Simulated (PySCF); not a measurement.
# Worked example: chemical shift, span and skew from a shielding tensor

2,3-dichlorobuta-1,3-diene (C4H4Cl2), SMILES ClC(=C)C(Cl)=C. Atoms are numbered in the order given.

```xyz
10

C      1.8187     0.4410     0.0000
C      0.4843     0.5564     0.0000
Cl    -0.2295     2.1635     0.0000
C     -0.4843    -0.5564     0.0000
C     -1.8187    -0.4410     0.0000
Cl     0.2295    -2.1635     0.0000
H      2.4550     1.3263     0.0000
H      2.2815    -0.5454     0.0000
H     -2.2815     0.5454     0.0000
H     -2.4550    -1.3263     0.0000
```

Geometry optimised at B3LYP-D3(BJ)/def2-SVP. One conformer was computed; it need not be the lowest.

GIAO shieldings from PBE/pcSseg-1 (PySCF), non-relativistic, no solvent. The symmetric part of the tensor of C2 has the principal values -63.5, 67.7, 90.1 ppm. The same nucleus in TMS has σ = 182.0 ppm at this level (PySCF, at its B3LYP-D3(BJ)/def2-TZVP geometry). Without spin–orbit terms, shifts of atoms bonded to Cl or Br come out too high.

Work out the isotropic shielding, the ¹³C shift against TMS, the span and the skew.


σ(iso) = (σ11 + σ22 + σ33)/3 = 31.4 ppm. δ = σ(ref) − σ(iso) = 182.0 − (31.4) = 150.6 ppm.
Span Ω = σ33 − σ11 = 153.6 ppm. Skew κ = 3(σ(iso) − σ22)/Ω = -0.71. Tumbling in solution averages the tensor to δ; in a static solid the shielding alone would spread this spin-1/2 line over Ω.
